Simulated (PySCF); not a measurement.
Precursor series W F-CH3. Gas-phase values, no solvent. One relaxed conformer stands for each flexible species; it need not be the lowest.

Quantity: redistribution energy (mixed species minus the weighted end members), in kJ/mol.

A: 4 of 6 F replaced by CH3: [W(F)2(CH3)4]
B: 2 of 6 F replaced by CH3: [W(F)4(CH3)2]
C: 5 of 6 F replaced by CH3: [W(F)(CH3)5]
D: 3 of 6 F replaced by CH3: [W(F)3(CH3)3]
E: 1 of 6 F replaced by CH3: [W(F)5(CH3)]

**Question.** Rank these by redistribution energy (mixed species minus the weighted end members) (lowest first), as B3LYP-D3(BJ)/def2-TZVP // r2SCAN-D4/def2-SVP (PySCF) gives it.

**Answer.** A (-23.40 kJ/mol), D (-22.03 kJ/mol), C (-20.42 kJ/mol), B (-19.00 kJ/mol), E (20.71 kJ/mol)
